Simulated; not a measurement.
Input for the program: R-B3LYP-D3(BJ)/def2-TZVP on C5H5N (SMILES c1ccncc1).

Input for the program:
```yaml
crystal:
  periodic: [false, false, false]
  atoms:
    - {symbol: C, position_ang: [-0.11654669, 1.18127105, 0.03270138]}
    - {symbol: C, position_ang: [-1.23341389, 0.36212550, -0.01313684]}
    - {symbol: C, position_ang: [-1.03900957, -1.01060731, -0.05000059]}
    - {symbol: N, position_ang: [0.15552156, -1.57661105, -0.04364567]}
    - {symbol: C, position_ang: [1.21641947, -0.78957006, 0.00016462]}
    - {symbol: C, position_ang: [1.13896396, 0.59472505, 0.03962590]}
    - {symbol: H, position_ang: [-0.22273652, 2.25656332, 0.06246806]}
    - {symbol: H, position_ang: [-2.22950726, 0.77725913, -0.02010877]}
    - {symbol: H, position_ang: [-1.87768180, -1.69400381, -0.08643421]}
    - {symbol: H, position_ang: [2.17306469, -1.29633718, 0.00365169]}
    - {symbol: H, position_ang: [2.03492605, 1.19518536, 0.07471442]}
basis:
  gaussian:
    orbitals: def2-TZVP
hamiltonian:
  xc: b3lyp
  dispersion: d3bj
relax: {f_tol: 0.003, max_steps: 120}
scf: {lower_state_search: off}
```

The log:

```
WARN dft: RAYON_NUM_THREADS=6 ignored (pool sized by the plan → 6); use --threads N
Functional definition: B3LYP
these checks for a lower state are left out or cut short: stability, starts, cluster_reference, orbital_swaps, neighbouring_geometries, increment
integrals: 0.13 GiB planned
1275 factors; their error is unknown
mean field: 1.29 GiB planned
mean field evaluation 1: about -6749.2883 eV, gradient 6.3e1 eV
mean field evaluation 2: about -6744.3417 eV, gradient 7.8e1 eV
mean field evaluation 4: about -6758.6314 eV, gradient 7.2e0 eV
mean field evaluation 8: about -6758.7250 eV, gradient 6.7e-1 eV
mean field evaluation 16: about -6758.7256 eV, gradient 8.4e-4 eV
mean field -6758.72564937 eV, -248.3785863854 hartree, gradient 8.1e-6 eV, S^2 0.000000; 0 other end points of the search recorded, 0 dependent functions left out
the calculation of the forces begins
reference -6758.72590046 eV, -248.3785956128 hartree; 21, 21 occupied and 195, 195 virtual orbitals, 1275 factors
relax step   1: F+E_penalty+E_count = -6759.19374428 eV  Δ(F+E_penalty+E_count) = +0.000e0 eV  max|allowed force component| = 5.664e-1 eV/Å  Δτ_max = 0.0000 Å  (18 SCF iters, accepted)
these checks for a lower state are left out or cut short: stability, starts, cluster_reference, orbital_swaps, neighbouring_geometries, increment
integrals: 0.13 GiB planned
1275 factors; their error is unknown
mean field: 1.29 GiB planned
mean field -6758.73501463 eV, -248.3789305524 hartree, gradient 4.1e-6 eV, S^2 0.000000; 0 other end points of the search recorded, 0 dependent functions left out
the calculation of the forces begins
reference -6758.73526607 eV, -248.3789397928 hartree; 21, 21 occupied and 195, 195 virtual orbitals, 1275 factors
relax step   2: F+E_penalty+E_count = -6759.20265348 eV  Δ(F+E_penalty+E_count) = -8.909e-3 eV  max|allowed force component| = 2.299e-1 eV/Å  Δτ_max = 0.0138 Å  (22 SCF iters, accepted)
these checks for a lower state are left out or cut short: stability, starts, cluster_reference, orbital_swaps, neighbouring_geometries, increment
integrals: 0.13 GiB planned
1275 factors; their error is unknown
mean field: 1.29 GiB planned
mean field evaluation 32: about -6758.7365 eV, gradient 4.8e-4 eV
mean field -6758.73645638 eV, -248.3789835359 hartree, gradient 4.1e-6 eV, S^2 0.000000; 0 other end points of the search recorded, 0 dependent functions left out
the calculation of the forces begins
reference -6758.73670791 eV, -248.3789927794 hartree; 21, 21 occupied and 195, 195 virtual orbitals, 1275 factors
relax step   3: F+E_penalty+E_count = -6759.20390349 eV  Δ(F+E_penalty+E_count) = -1.250e-3 eV  max|allowed force component| = 3.211e-2 eV/Å  Δτ_max = 0.0071 Å  (22 SCF iters, accepted)
these checks for a lower state are left out or cut short: stability, starts, cluster_reference, orbital_swaps, neighbouring_geometries, increment
integrals: 0.13 GiB planned
1275 factors; their error is unknown
mean field: 1.29 GiB planned
mean field -6758.73650061 eV, -248.3789851613 hartree, gradient 4.1e-6 eV, S^2 0.000000; 0 other end points of the search recorded, 0 dependent functions left out
the calculation of the forces begins
reference -6758.73675210 eV, -248.3789944035 hartree; 21, 21 occupied and 195, 195 virtual orbitals, 1275 factors
relax step   4: F+E_penalty+E_count = -6759.20396945 eV  Δ(F+E_penalty+E_count) = -6.596e-5 eV  max|allowed force component| = 1.327e-2 eV/Å  Δτ_max = 0.0024 Å  (22 SCF iters, accepted)
these checks for a lower state are left out or cut short: stability, starts, cluster_reference, orbital_swaps, neighbouring_geometries, increment
integrals: 0.13 GiB planned
1275 factors; their error is unknown
mean field: 1.29 GiB planned
mean field -6758.73651415 eV, -248.3789856589 hartree, gradient 4.1e-6 eV, S^2 0.000000; 0 other end points of the search recorded, 0 dependent functions left out
the calculation of the forces begins
reference -6758.73676565 eV, -248.3789949011 hartree; 21, 21 occupied and 195, 195 virtual orbitals, 1275 factors
relax step   5: F+E_penalty+E_count = -6759.20397414 eV  Δ(F+E_penalty+E_count) = -4.689e-6 eV  max|allowed force component| = 6.518e-3 eV/Å  Δτ_max = 0.0005 Å  (22 SCF iters, accepted)
these checks for a lower state are left out or cut short: stability, starts, cluster_reference, orbital_swaps, neighbouring_geometries, increment
integrals: 0.13 GiB planned
1275 factors; their error is unknown
mean field: 1.29 GiB planned
mean field -6758.73651673 eV, -248.3789857536 hartree, gradient 4.1e-6 eV, S^2 0.000000; 0 other end points of the search recorded, 0 dependent functions left out
the calculation of the forces begins
reference -6758.73676822 eV, -248.3789949958 hartree; 21, 21 occupied and 195, 195 virtual orbitals, 1275 factors
relax step   6: F+E_penalty+E_count = -6759.20397530 eV  Δ(F+E_penalty+E_count) = -1.164e-6 eV  max|allowed force component| = 3.224e-4 eV/Å  Δτ_max = 0.0002 Å  (22 SCF iters, accepted)
Total energy: -6759.20422680 eV, -248.3961737816 hartree
Atom 0 at    -0.116802     1.183557     0.032762 Å, force     0.000015    -0.000218     0.000024 eV/Å
Atom 1 at    -1.234475     0.361750    -0.013173 Å, force     0.000030    -0.000024     0.000087 eV/Å
Atom 2 at    -1.044362    -1.014903    -0.050225 Å, force    -0.000282     0.000217    -0.000046 eV/Å
Atom 3 at     0.157121    -1.592099    -0.044071 Å, force    -0.000017    -0.000113    -0.000047 eV/Å
Atom 4 at     1.222737    -0.792565     0.000187 Å, force     0.000264     0.000322     0.000100 eV/Å
Atom 5 at     1.140091     0.594628     0.039645 Å, force    -0.000012    -0.000048    -0.000093 eV/Å
Atom 6 at    -0.223079     2.260456     0.062578 Å, force     0.000025    -0.000221    -0.000014 eV/Å
Atom 7 at    -2.234637     0.774247    -0.020294 Å, force    -0.000038     0.000024    -0.000043 eV/Å
Atom 8 at    -1.897105    -1.684710    -0.086538 Å, force    -0.000022     0.000010     0.000023 eV/Å
Atom 9 at     2.190068    -1.283873     0.004355 Å, force     0.000001     0.000014    -0.000008 eV/Å
Atom 10 at     2.040444     1.193512     0.074773 Å, force     0.000036     0.000036     0.000017 eV/Å
Dipole moment:    -0.045605     0.462118     0.012793 e Å
Checks for a lower state left out: stability, starts, cluster_reference, orbital_swaps, neighbouring_geometries, increment
```

Self-consistency was reached.

Cost: very roughly 40 core-seconds.
